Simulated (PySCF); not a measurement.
Gas-phase reaction: 2 (HBO2)3 = 3 B2O3 + 3 H2O

Energies from PySCF (xtb for GFN2), thermal terms from the rigid-rotor harmonic-oscillator model, ideal gas at 1 bar. 'Table' is the NASA 1993 thermochemical table (part measured, part estimated). † marks an energy on the PBE0/def2-TZVP geometry and frequencies; other levels use their own. CCSD(T) freezes the core. 6-31G* has spherical d functions here. All species are closed-shell singlets. B3LYP is the form with VWN-RPA correlation. CCSD(T) isn't extrapolated to the basis-set limit. The table's entry may be an old estimate for (HBO2)3, B2O3 (not checked at source). Warning, point group unlike the PBE0 one: B2O3 (GFN2-xTB, PBE/def2-SVP).

```
level               ΔH°(298 K), kJ
------------------  --------------
table                       1310.3
B3LYP/6-31G*                   ___
B3LYP/def2-TZVP†               ___
CCSD(T)/def2-SVP†              ___
GFN2-xTB                     718.6
HF/6-31G*                   1370.7
HF/def2-TZVP†               1346.9
PBE/def2-SVP                1328.1
PBE/def2-TZVP†                 ___
r2SCAN/def2-TZVP†           1327.5
ωB97X-V/def2-TZVP†          1338.6
```

Some entries are withheld; supply them.


- B3LYP/6-31G*, ΔH°(298 K), kJ: 1286.1
- B3LYP/def2-TZVP†, ΔH°(298 K), kJ: 1195.9
- CCSD(T)/def2-SVP†, ΔH°(298 K), kJ: 1286.1
- PBE/def2-TZVP†, ΔH°(298 K), kJ: 1206.8
